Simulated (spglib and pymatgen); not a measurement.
**Ca(As2Rh3)2: a form to analyse**

An unreduced description of a crystal follows.

```
Ca(As2Rh3)2
1.0
    4.14002    -5.51974     4.35941
   -0.70027   -12.02776     3.44888
   -1.01017    -0.94851    -3.51297
As Ca Rh
4 1 6
Direct
  0.69172   0.29478   0.98689
  0.12742   0.85908   0.42259
  0.12742   0.33764   0.92259
  0.56312   0.85908   0.85829
  0.12742   0.67098   0.92259
  0.72724   0.47104   0.02241
  0.73188   0.13616   0.52705
  0.52760   0.07086   0.82277
  0.12742   0.13616   0.92259
  0.12742   0.47104   0.42259
  0.52296   0.74062   0.31813
```

**Question.** Reduce this cell to its standard setting and name the space group.

**Answer.** Hexagonal, point group -6m2, Pearson symbol hP11; the primitive cell holds 11 atoms. Sites, in one of the equivalent choices of origin:

Space group P-6m2 (No. 187); a = 7.2354 Å, b = 7.2354 Å, c = 3.7764 Å, α = 90.00°, β = 90.00°, γ = 120.00°

| atom | site | symmetry | x | y | z |
|---|---|---|---|---|---|
| Ca | 1a | -6m2 | 0.0000 | 0.0000 | 0.0000 |
| As | 3k | mm2 | 0.3762 | 0.1881 | 0.5000 |
| As | 1c | -6m2 | 0.3333 | 0.6667 | 0.0000 |
| Rh | 3k | mm2 | 0.1999 | 0.3999 | 0.5000 |
| Rh | 3j | mm2 | 0.5348 | 0.0696 | 0.0000 |

Coordinates from mp-16044 of the Materials Project (computed, not measured). (spglib and pymatgen; tolerance 0.01 Å.)
